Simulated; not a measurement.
FSi (SMILES F[Si]): geometry of the low-spin state from B3LYP-D3(BJ)/def2-TZVP.
(charge 0, multiplicity 2):
```xyz
2

F      0.000     0.000    -0.985
Si     0.000     0.000     0.634
```
The high-spin state stands at its own minimum; R- takes a restricted low-spin state.

The values were computed with Gaussian orbitals. Values without a source in brackets are computed.

The gap E(multiplicity 2) − E(multiplicity 4) (kcal/mol) and the share of exact exchange:

```
functional           exact exchange (%)   value
-------------------  ------------------  ------
U-PBE/def2-TZVPP                      0  -82.49
U-PBE0/def2-TZVPP                    25  -80.25
U-B3LYP/def2-TZVPP                   20  -88.25
U-BHLYP/def2-TZVPP                   50  -86.82
U-r2SCAN/def2-TZVPP                   0  -73.83
```

Problem. Take the value as linear in the share of exact exchange along PBE and PBE0. Give the slope, say whether the sign turns, and set the other functionals against that line.

Solution. 
Slope: (-80.25 − (-82.49))/2.5 = 0.89 kcal/mol for each 10 %. The line keeps its sign from 0 to 100 %. At 50 % it gives -78.0 kcal/mol. From B3LYP to BHLYP the slope is (-86.82 − (-88.25))/3 = 0.47 for each 10 %. BHLYP, at 50 %, lies -8.8 from the PBE line. B3LYP, at 20 %, lies -7.5 from the PBE line. r2SCAN, with none, stands 8.7 from PBE.
